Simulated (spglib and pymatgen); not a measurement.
Simulated powder pattern, Co Kα, λ = 1.79026 Å (kinematic, ideal powder, no thermal factors, no anomalous dispersion; the 14 strongest lines at most, above 1 %, up to 2θ = 90°):

```
2θ (°)  I/Imax (%)
------  ----------
17.42           42
29.53           65
35.27          100
36.48           22
42.91           36
43.10           34
43.37           67
44.47           36
48.39           81
54.06           15
61.28           16
67.81           37
75.89           18
81.68           17
```

To which candidate does the pattern belong?
(A) Nd3(Al3Ru)4, P6₃/mmc (No. 194), a = b = 8.8493 Å, c = 9.6418 Å, α = β = 90.00°, γ = 120.00°
(B) Er3(Si3Ru)4, Cmce (No. 64), a = 18.4144 Å, b = 8.0703 Å, c = 8.0759 Å, α = β = γ = 90.00°
(C) Er3(Al3Ru)4, P6₃/mmc (No. 194), a = b = 8.7368 Å, c = 9.4628 Å, α = β = 90.00°, γ = 120.00°

C, Er3(Al3Ru)4, P6₃/mmc (No. 194), a = b = 8.7368 Å, c = 9.4628 Å, α = β = 90.00°, γ = 120.00°

Other candidates: Nd3(Al3Ru)4, DFT-relaxed, Materials Project mp-1209944; Er3(Si3Ru)4, DFT-relaxed, Materials Project mp-5354.

Coordinates from mp-1212925 of the Materials Project (computed, not measured). (spglib and pymatgen; tolerance 0.01 Å.)
